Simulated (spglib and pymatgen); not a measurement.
Space group P2₁2₁2₁ (No. 19); a = 4.413 Å, b = 4.469 Å, c = 13.189 Å, α = 90.00°, β = 90.00°, γ = 90.00°

```
atom  site  symmetry       x       y       z
----  ----  --------  ------  ------  ------
Cs      4a         1  0.2486  0.0076  0.1503
H       4a         1  0.1441  0.0033  0.4453
O       4a         1  0.2657  0.0012  0.3840
```

Q: Generate every atomic position in the conventional cell.

A: 12 atoms, in fractional coordinates:

| atom | x | y | z |
|---|---|---|---|
| Cs | 0.2486 | 0.0076 | 0.1503 |
| Cs | 0.2514 | 0.9924 | 0.6503 |
| Cs | 0.7486 | 0.4924 | 0.8497 |
| Cs | 0.7514 | 0.5076 | 0.3497 |
| H | 0.1441 | 0.0033 | 0.4453 |
| H | 0.3559 | 0.9967 | 0.9453 |
| H | 0.6441 | 0.4967 | 0.5547 |
| H | 0.8559 | 0.5033 | 0.0547 |
| O | 0.2343 | 0.9988 | 0.8840 |
| O | 0.2657 | 0.0012 | 0.3840 |
| O | 0.7343 | 0.5012 | 0.1160 |
| O | 0.7657 | 0.4988 | 0.6160 |

Coordinates from mp-642682 of the Materials Project (computed, not measured). Worked out with spglib and pymatgen to 0.01 Å.
